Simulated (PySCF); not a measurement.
Gas-phase reaction: 3 TiO2 + 6 H2O2 → 3 Ti(OH)4 + 2 O3

Computed with PySCF and rigid-rotor harmonic-oscillator thermochemistry at 1 bar. S°(298 K) at PBE0/def2-TZVP differs from the NASA 1993 table for H2O2 (-8 J/mol/K); whether the harmonic model or the table's entry is off was not settled. † marks an energy on the PBE0/def2-TZVP geometry and frequencies; other levels use their own. MP2 freezes the core. All species are closed-shell singlets. No R ln 2 is added for the mirror-image form of H2O2. Ti(OH)4: computed as isolated molecules; such fragments, hydroxides, amides, oligomers or adducts are transient or little studied in the gas. MP2 isn't extrapolated to the basis-set limit; its ΔH°(298 K) is -1708.2 kJ in def2-SVP and -1679.5 kJ in def2-TZVPP. The harmonic model lacks anharmonicity and excited electronic states, which grow with temperature; levels with a mode under 35 cm⁻¹ are left out. Strong static correlation: O3. Internal rotation in H2O2 is treated as a harmonic vibration of one conformer, which makes the entropy rough.

ΔH° and ΔS° at 298 K: HF/def2-TZVP† -1985 kJ, -560 J/K; MP2/def2-TZVPP† -1679 kJ, -560 J/K; PBE/def2-SVP -1856 kJ, -574 J/K.

### Question
With the heat capacities included, give log10 K (1 bar) at 600, 1000, 1400, 2000, 2500 K from HF/def2-TZVP†, MP2/def2-TZVPP†, PBE/def2-SVP.

### Answer
| T (K) | HF/def2-TZVP† | MP2/def2-TZVPP† | PBE/def2-SVP |
|---|---|---|---|
| 600 | 144.7 | 118.1 | 132.6 |
| 1000 | 77.3 | 61.3 | 69.7 |
| 1400 | 49.0 | 37.6 | 43.2 |
| 2000 | 28.1 | 20.2 | 23.7 |
| 2500 | 18.6 | 12.2 | 14.9 |
